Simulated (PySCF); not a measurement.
Gas-phase reaction: HCN + 2 CH4 + 2 N ⇌ 3 CH2NH

Energies from PySCF, thermal terms from the rigid-rotor harmonic-oscillator model, ideal gas at 1 bar. † marks an energy on the PBE0/def2-TZVP geometry and frequencies; other levels use their own. MP2 freezes the core. 6-31G* has spherical d functions here. Open shells (unrestricted): N (multiplicity 4); the rest are closed-shell singlets. B3LYP is the form with VWN-RPA correlation. CH2NH: computed as isolated molecules; such fragments, hydroxides, amides, oligomers or adducts are transient or little studied in the gas. MP2 isn't extrapolated to the basis-set limit.

```tsv
level	ΔH°(298 K), kJ
B3LYP/def2-TZVP†	[?]
HF/6-31G*	[?]
HF/def2-TZVP†	-149
MP2/def2-SVP†	-562
PBE/def2-TZVP†	-759
r2SCAN/def2-TZVP†	[?]
```

Problem. Some entries are withheld; supply them.

Solution. 
- B3LYP/def2-TZVP†, ΔH°(298 K), kJ: -677
- HF/6-31G*, ΔH°(298 K), kJ: -97
- r2SCAN/def2-TZVP†, ΔH°(298 K), kJ: -644
